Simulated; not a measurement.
# BiN (model cell, started as NiAs type): a soft mode frozen in

Aim: this structure of BiN (model cell, started as NiAs type) is to be tested for unstable modes, and one is followed downhill.

Method: DFT PBEsol, scalar-relativistic, plane waves, PAW.

The structure was built from a prototype and need not be the compound's stable phase.

### 1. The structure

It takes space group P6_3/mmc (No. 194, hexagonal). The conventional cell has a = 3.497 Å, b = 3.497 Å, c = 6.333 Å, α = 90.00°, β = 90.00°, γ = 120.00°. Bi has 6 N at 2.57 Å nearest. Nearest to N lie 6 Bi at 2.57 Å. Farther neighbours and most contacts between anions are not listed.

### 2. Response at finite wavevector

The cell comes from relaxations at this level that are not shown. The mesh has a single point along some directions, so zone-edge points there are not solved. Linear response on a 3×3×1 q mesh gives force constants as far as a supercell of that size would.

input.yaml reads:

```yaml
crystal:
  lattice:
    - [3.4973696593, 2.9557e-06, 0.0]
    - [-1.7486873894, 3.0288094935, 0.0]
    - [0.0, 0.0, 6.333470015]
  atoms:
    - { symbol: Bi, position: [0.0, 0.0, 0.0] }
    - { symbol: Bi, position: [0.0, 0.0, 0.5] }
    - { symbol: "N", position: [0.3333333333, 0.6666666667, 0.25] }
    - { symbol: "N", position: [0.6666666667, 0.3333333333, 0.75] }
kpoints:
  mp_grid: { grid: [12, 12, 6] }
hamiltonian:
  xc: pbesol
scf:
  occupations: { method: methfessel_paxton, width: 0.15 }
output:
  eigenvalues: true
phonons:
  method: dfpt
  qmesh: [3, 3, 1]
  temperatures: { t_max: 1000, t_step: 50 }
  qpath:
    path:
      - [[0.0, 0.0, 0.0], [0.5, 0.0, 0.0], [0.33333333, 0.33333333, 0.0], [0.0, 0.0, 0.0], [0.0, 0.0, 0.5], [0.5, 0.0, 0.5], [0.33333333, 0.33333333, 0.5], [0.0, 0.0, 0.5]]
      - [[0.5, 0.0, 0.5], [0.5, 0.0, 0.0]]
      - [[0.33333333, 0.33333333, 0.5], [0.33333333, 0.33333333, 0.0]]
    npoints: 10
```

Launch:

```console
dft run input.yaml --threads 4 --pin off --max-ram 7168MiB --backend cpu --events-out ev --progress --plain --runs-dir out
```

Numbers of over 12 decimals in the logs are rounded to 6 here.

The program printed:

```text
Engine: dft, aarch64-unknown-linux-gnu
Pseudopotentials: kind: paw
Pseudopotential: Bi, paw, valence charge 15, recommended cutoff 420 eV (normal), Bi.paw
Pseudopotential: N, paw, valence charge 5, recommended cutoff 420 eV (normal), N.paw
Functional definition: PBEsol
  exchange = pbesol_x
  correlation = pbesol_c
Crystal: 4 atoms, lattice volume = 67.090 Å³
Basis set: ecut = 420 eV, 1311 PW (Γ), exchange–correlation on 48×48×96 points (8 copies of the dense FFT grid, shifted against one another)
Bands: 24, of which v1, the nominal top of the filled ones, is band 20 counted from 1 (19 counted from 0)
Symmetry: 24 space group operations
k-points: 76 of 864
Non-local potential: Bi, projectors of the file, l = 0: 2, l = 1: 2, l = 2: 2, l = 3: 2
Non-local potential: N, projectors of the file, l = 0: 2, l = 1: 2, l = 2: 1
PAW form: soft (Blöchl's): semilocal exchange-correlation on the pseudo side does not see the compensation charge
PAW frozen core: Bi, regenerated for the run's functional, and the local potential with it (the file was generated under x = pbe(κ = 0.804, μ = 0.219515), c = pbe(β = 0.066725))
PAW frozen core: N, regenerated for the run's functional, and the local potential with it (the file was generated under x = pbe(κ = 0.804, μ = 0.219515), c = pbe(β = 0.066725))
PAW one-centre angular grid: Bi, 590 points (default); XC on 64 Gauss nodes
PAW one-centre angular grid: N, 110 points (default); XC on 64 Gauss nodes
Initial density: superposition of atomic densities (neutral atoms: chi_scale 0, normalization atom), corrected by the library's trained network
Initial wavefunctions: pseudopotential atomic-orbital guess
Functional: x = pbesol(κ = 0.804, μ = 0.123457), c = pbesol(β = 0.046)
SCF iter   1: F=—  HF=-25237.652073 eV  |F-HF|=—  |Δ(HF+E_count)|=         —  Δρ=1.83e-2  dr2=2.90e-1  ethr=1.77e-3  ⟨swp⟩=5.4  Hψ=7891  notcnv=0
preconditioner: auto → Kerker (q_TF=auto, 2.503 Å⁻¹)  [metal: Δε(μ)=0.009 eV  Ē_g=17.623 eV  σ=0.150 eV  W_gap=0.05  n_scr=22 (ndim 8)  ℏωp=28.7 eV  f_vac=0.000  D(μ)=1.85/eV (n_scr^D=10)]
SCF iter   2: F=—  HF=-25237.608406 eV  |F-HF|=—  |Δ(HF+E_count)|=   4.37e-2  S|Δr|=    0.00e0  Δρ=8.33e-3  dr2=6.69e-2  ethr=7.24e-4  ⟨swp⟩=1.1  Hψ=2439  notcnv=0
SCF iter   3: F=—  HF=-25237.595883 eV  |F-HF|=—  |Δ(HF+E_count)|=   1.25e-2  S|Δr|=    0.00e0  Δρ=1.15e-3  dr2=9.29e-4  ethr=1.67e-4  ⟨swp⟩=2.0  Hψ=2213  notcnv=0
SCF iter   4: F=—  HF=-25237.595657 eV  |F-HF|=—  |Δ(HF+E_count)|=   2.26e-4  S|Δr|=    0.00e0  Δρ=2.20e-4  dr2=1.93e-5  ethr=2.32e-6  ⟨swp⟩=2.5  Hψ=3141  notcnv=0
SCF iter   5: F=—  HF=-25237.595643 eV  |F-HF|=—  |Δ(HF+E_count)|=   1.35e-5  S|Δr|=    0.00e0  Δρ=7.47e-5  dr2=3.69e-6  ethr=4.84e-8  ⟨swp⟩=2.1  Hψ=3265  notcnv=0
SCF iter   6: F=—  HF=-25237.595642 eV  |F-HF|=—  |Δ(HF+E_count)|=   1.23e-6  S|Δr|=    0.00e0  Δρ=1.63e-5  dr2=2.73e-7  ethr=9.23e-9  ⟨swp⟩=2.3  Hψ=2582  notcnv=0
SCF iter   7: F=—  HF=-25237.595642 eV  |F-HF|=—  |Δ(HF+E_count)|=   4.51e-8  S|Δr|=    0.00e0  Δρ=3.48e-6  dr2=9.08e-9  ethr=6.82e-10  ⟨swp⟩=2.6  Hψ=3338  notcnv=0
SCF iter   8: F=—  HF=-25237.595642 eV  |F-HF|=—  |Δ(HF+E_count)|=   3.42e-9  S|Δr|=    0.00e0  Δρ=7.34e-7  dr2=3.59e-10  ethr=2.27e-11  ⟨swp⟩=2.0  Hψ=2516  notcnv=0
SCF iter   9: F=—  HF=-25237.595642 eV  |F-HF|=—  |Δ(HF+E_count)|=  2.11e-10  S|Δr|=    0.00e0  Δρ=1.68e-7  dr2=2.48e-11  ethr=1.00e-12  ⟨swp⟩=2.9  Hψ=3398  notcnv=0
SCF iter  10: F=-25237.595642 eV  HF=-25237.595642 eV  |F-HF|=1.09e-11  |Δ(HF+E_count)|=  3.64e-12  S|Δr|=    0.00e0  Δρ=3.60e-8  dr2=9.78e-13  ethr=1.00e-12  ⟨swp⟩=6.0  Hψ=8627  notcnv=0
SCF 1 converged in 10 iterations: F = -25237.595642 eV  dr2 = 9.78e-13
  greatest PAW one-centre occupation: 0.991 electrons in one spin orbital (limit 2), on the Bi atom at site 1 (counted from 0), in its partial waves of l = 2
phonons: the bands overlap, so this run is a metal and interpolates without the dipole-dipole term. If the crystal is really an insulator or semiconductor, its LO-TO splitting is missing
NSCF: frozen V_eff on 76 k-points
NSCF: frozen V_eff on 436 k-points
DFPT response loops at q = (0, 0, 0) (fractional): preconditioner auto → Kerker (q_TF=auto, 2.503 Å⁻¹) (partly filled bands, converged f_vac=0.000); β = 1.00, the filter's whole step (`scf.mixing.beta` (0.50) is not read by the response loops under this deck's `scf.mixing.preconditioner`; to damp them name `kerker` or `kerker_dos`, under which they read `scf.mixing.beta`, and type it under 1.00, their step now; both keys bind the ground state too); Broyden in place of MSR1
NSCF: frozen V_eff on 1728 k-points
DFPT response loops at q = (0, 0.333333, 0) (fractional): mixed as the last ones told, above
NSCF: frozen V_eff on 1728 k-points
DFPT response loops at q = (0.333333, 0.333333, 0) (fractional): mixed as the last ones told, above
SCF converged after 10 iterations
Stability not checked: this state was not tested for a lower state beside it, because cold or Methfessel-Paxton smearing, or corrected tetrahedra, fill the levels in a way that the test cannot read (fill_not_monotonic; see scf.lower_state_search)
Free energy (F): -25237.595642 eV
Harris-Foulkes:  -25237.595642 eV  (|F-HF|=1.09e-11)
Internal energy: -25237.592669 eV  (E = F + TS)
E sigma→0 (E₀):  -25237.594899 eV
Entropy (-TS):   -0.002973 eV (-0.743 meV/atom)
Fermi energy:    13.098774 eV
--- Per-component energies (eV) ---
  E_band       = -74.539477
  E_kinetic    = 855.287079
  E_local      = -2845.207842  (includes V_loc(G=0)·N_el)
  E_nonlocal   = 1222.466920
  E_hartree    = 872.161693
  E_xc         = -420.617225
  E_vxc        = -441.234546  (∫ρ·V_xc dr)
  E_paw        = -21261.252604  (= ΣΔE_a)
  E_vpaw       = -610.173773  (= ΣTr[D̂ρ^β])
  E_aug_tail   = -0.000689  (compensation charges beyond the density's cutoff)
  E_ewald      = -3660.665702
  E_core_change = 0.235702  (= ΣΔE_core)
  E_smearing   = -0.002973  (= −TS)
  E_closure    = 0.000000  (closes the sum)
  Σ components = -25237.595642   (vs F -25237.595642, Δ=0.00e0)
--- Band table (eV; the first three rows and the last of 76) ---
  k-point 0: bands = [... 16 lower, 11.0322, 11.6989, 11.6989, 12.1695, 14.1948, 17.2848, 17.2848, 18.2212]
  k-point 1: bands = [... 16 lower, 11.0783, 11.6564, 11.6564, 12.0562, 14.3818, 17.3157, 17.3157, 18.1083]
  k-point 2: bands = [... 16 lower, 11.2035, 11.5382, 11.5382, 11.7417, 14.9273, 16.9686, 17.4163, 17.4163]
  k-point 75: bands = [... 16 lower, 10.9194, 10.9194, 10.9291, 10.9291, 12.6863, 12.6863, 17.3243, 17.3243]
--- Phonons (Γ-DFPT): 4 representative perturbations + reference (Σ response iterations 12) ---
  ASR residual: 1.879e-5 → 0.000e0 eV/Å²; symmetrization residual: 2.532e-6 eV/Å²
  ASR residual per site (eV/Å²): 1.45e-5 1.45e-5 1.88e-5 1.88e-5
  Γ frequencies (cm⁻¹): -278.32 -43.69 -43.69 0.00 0.00 0.00 59.42 59.42 182.23 272.91 272.91 366.34
--- Phonons (arbitrary-q DFPT): 3 irreducible q on the 3×3×1 mesh ---
  q = [0.0000, 0.0000, 0.0000] (star 1, of the zone-centre solve; hermiticity 3.46e-7, symmetrization 5.48e-8): -278.32 -43.69 -43.69 -0.00 -0.00 0.00 59.42 59.42 182.23 272.91 272.91 366.34
  q = [0.0000, 0.3333, 0.0000] (star 6, 6 solved perturbations in 3660 linear systems a pass and spin channel, the states on 864 of 864 k-point pairs; hermiticity 1.18e-6, symmetrization 7.73e-8): -173.23 -75.01 -43.25 32.08 74.90 95.42 102.32 142.61 171.81 292.21 292.22 335.55
  q = [0.3333, 0.3333, 0.0000] (star 2, 4 solved perturbations in 1726 linear systems a pass and spin channel, the states on 864 of 864 k-point pairs; hermiticity 1.41e-6, symmetrization 1.07e-7): -116.32 -60.90 74.65 74.65 110.83 110.83 146.21 158.00 158.00 285.03 285.03 312.82
  sum rule: each row above includes the acoustic sum rule's correction from the zone centre's row sums; it moved no ω² by more than (0.60 cm⁻¹)²
  mesh force constants: q→R imaginary residual 0.00e0; ASR residual 1.879e-5 → 0.000e0 eV/Å²; symmetrization residual 1.243e-14 eV/Å²
  interpolated dispersion: 93 rows × 12 modes
  density of states and harmonic sums: on the 21×21×10 q-mesh, interpolated from the force constants of a 3×3×1 supercell (no non-analytic term)
  largest difference from the sums on the solved wave vectors: F 3.38e-1 eV, S 4.69e-4 and C_V 1.34e-4 eV/K
  zero-point energy: 0.099753 eV/cell   skipped modes (ω ≤ 0): 486, of them read as no rigid motion or as one in doubt: 483 (1.589e0 modes/cell left out, lowest -278.32 cm⁻¹)   left out of the sums: 1.33e-1 of the cell's modes: C_V's classical limit lies that fraction below 3 k_B per atom; for a crystal, a wire or a layer, F and S can be off by more, and a phonons.interpolated_qmesh denser along its periods is the remedy for the sampling
```

It took 8.2 min on 4 threads of Arm Neoverse N1, shared host; peak memory 3.7 GiB.

Numbers from this step:

```
volume per atom                                               : 16.77 Å³
gap on the k-mesh                                             : 0 eV
sum-rule residual before enforcement                          : 1.88e-5 eV/Å²
point group                                                   : 6/mmm
highest optical mode at the zone centre (no LO-TO term)       : 366.3 cm⁻¹
lowest optical zone-centre mode                               : -278.3 cm⁻¹
lowest mode on the q mesh (acoustic modes at Γ apart)         : -278.3 cm⁻¹
highest frequency at a solved wavevector (no LO-TO term at Γ) : 366.3 cm⁻¹
```

Frequencies (cm⁻¹) solved at each irreducible wavevector; negative means imaginary. Frequencies by wavevector, by row:

```
q in reciprocal lattice units  star  mode 1  mode 2  mode 3  mode 4  mode 10  mode 11  mode 12
                        0 0 0     1  -278.3   -43.7   -43.7       0    272.9    272.9    366.3
                   0 0.3333 0     6  -173.2     -75   -43.2    32.1    292.2    292.2    335.6
              0.3333 0.3333 0     2  -116.3   -60.9    74.7    74.7      285      285    312.8
```

Symmetry leaves 3 wavevectors to solve. The lowest mode among them, the acoustic zeros apart, lies at Γ and is imaginary, 278.3i cm⁻¹, so the energy falls along it.

### 3. The mode frozen in, largest atomic shift 0 Å

The mode followed lies at Γ with frequency 278.3i cm⁻¹, the softest among the wavevectors solved. At small amplitude the distorted cell has space group no. 186 by a symmetry search on the positions. The undistorted cell that holds it gives the zero of energy on the same k mesh.

input.yaml, the sections that differ from step 2:

```yaml
output:
  forces: true
  stress: true
  eigenvalues: true
# crystal, kpoints, hamiltonian, scf: as in step 2
# phonons: removed
```

The program printed:

```text
[...]
Crystal: 4 atoms, lattice volume = 67.090 Å³
Basis set: ecut = 420 eV, 1311 PW (Γ), exchange–correlation on 48×48×90 points (8 copies of the dense FFT grid, shifted against one another)
Bands: 24, of which v1, the nominal top of the filled ones, is band 20 counted from 1 (19 counted from 0)
Symmetry: 24 space group operations
[...]
k-points: 76 of 864
[...]
--- Band table (eV; the first three rows and the last of 76) ---
  k-point 0: bands = [... 16 lower, 11.0321, 11.6989, 11.6989, 12.1695, 14.1948, 17.2848, 17.2848, 18.2212]
  k-point 1: bands = [... 16 lower, 11.0782, 11.6564, 11.6564, 12.0561, 14.3818, 17.3157, 17.3157, 18.1083]
  k-point 2: bands = [... 16 lower, 11.2035, 11.5381, 11.5381, 11.7417, 14.9273, 16.9686, 17.4163, 17.4163]
  k-point 75: bands = [... 16 lower, 10.9194, 10.9194, 10.9291, 10.9291, 12.6863, 12.6863, 17.3243, 17.3243]
[key lines of the parts left out:]
SCF converged after 7 iterations
Free energy (F): -25237.595642 eV
Fermi energy:    13.098753 eV
P = ⅓ Tr σ = -0.0052 GPa (-0.052 kbar)
```

It took 3 s on 4 threads; peak memory 0.4 GiB.

This step gave:

* pressure: -0.005240 GPa
* energy from the undistorted cell: 0 meV/atom

The run ends at a pressure of -0.01 GPa.

### 4. The mode frozen in, largest atomic shift 0.45 Å

The atoms are moved along the unstable eigenvector, the largest shift by 0.45 Å, with the cell fixed.

input.yaml, the sections that differ from step 3:

```yaml
crystal:
  lattice:
    - [3.4973696593, 2.9557e-06, 0.0]
    - [-1.7486873894, 3.0288094935, 0.0]
    - [0.0, 0.0, 6.333470015]
  atoms:
    - { symbol: Bi, position: [0.0, 0.0, -0.00476223] }
    - { symbol: Bi, position: [0.0, 0.0, 0.49523777] }
    - { symbol: "N", position: [0.3333333333, 0.6666666667, 0.3210510982] }
    - { symbol: "N", position: [0.6666666667, 0.3333333333, 0.8210510982] }
# kpoints, hamiltonian, scf, output: as in step 3
```

The program printed:

```text
[...]
Crystal: 4 atoms, lattice volume = 67.090 Å³
Basis set: ecut = 420 eV, 1311 PW (Γ), exchange–correlation on 48×48×90 points (8 copies of the dense FFT grid, shifted against one another)
Bands: 24, of which v1, the nominal top of the filled ones, is band 20 counted from 1 (19 counted from 0)
Symmetry: 12 space group operations
[...]
k-points: 76 of 864 (time reversal used)
[...]
--- Band table (eV; the first three rows and the last of 76) ---
  k-point 0: bands = [... 16 lower, 10.6837, 11.1509, 11.1509, 11.4829, 14.4859, 17.3605, 17.3605, 17.4858]
  k-point 1: bands = [... 16 lower, 10.7856, 11.1197, 11.1197, 11.4736, 14.5794, 17.0983, 17.4028, 17.4028]
  k-point 2: bands = [... 16 lower, 11.0208, 11.0323, 11.0323, 11.4149, 14.8924, 16.2754, 17.5351, 17.5351]
  k-point 75: bands = [... 16 lower, 10.3768, 10.3768, 11.0762, 11.0762, 14.0135, 14.0135, 17.2914, 17.2914]
[key lines of the parts left out:]
SCF converged after 7 iterations
Free energy (F): -25237.949900 eV
Fermi energy:    13.107059 eV
P = ⅓ Tr σ = 7.3935 GPa (73.935 kbar)
```

Run time: 4.6 s. Hardware: 4 threads; peak memory 0.37 GiB; 17 s of CPU time.

Numbers from this step:

```yaml
pressure: 7.393 GPa
energy_from_the_undistorted_cell: -88.7 meV/atom
```

The energy, extrapolated to zero smearing, is -88.70 meV/atom against the undistorted cell.

The run ends at a pressure of 7.39 GPa, with forces up to 0.062 eV/Å.

### 5. Energy along the mode, all amplitudes (two of the runs are shown above)

An imaginary frequency means negative curvature, so the energy should fall and then rise again as anharmonic terms take over.

This step gave:

```
depth at the lowest point sampled  : 88.7 meV/atom
largest atomic shift at that point : 0.45 Å
```

Table of energy from the parent by largest atomic shift:

```csv
largest atomic shift (Å),energy from the parent (meV/atom)
0.000,0
0.040,-1.71
0.080,-6.74
0.140,-19.7
0.220,-43.2
0.320,-72.9
0.450,-88.7
0.600,-49.4
```

Displacement at unit largest shift by atom:

```
atom  x (Å)  y (Å)  z (Å)  size
 Bi1   0.00   0.00  -0.07  0.07
 Bi2   0.00   0.00  -0.07  0.07
  N3   0.00   0.00   1.00  1.00
  N4   0.00   0.00   1.00  1.00
```

The lowest of the steps tried is at 0.45 Å, 88.7 meV/atom below the parent; the bottom of the well need not coincide with a step.

[end of part 1 of 2]

[Logs are printed without paths, hosts, clocks, repeated set-up lines and the standing remarks that a program may print on its own settings, such as how far it seeks lower states.]

[Hosts, paths, dates, database ids (printed as entryN), source tags and the programs' standing remarks are cut or masked in the printed files.]
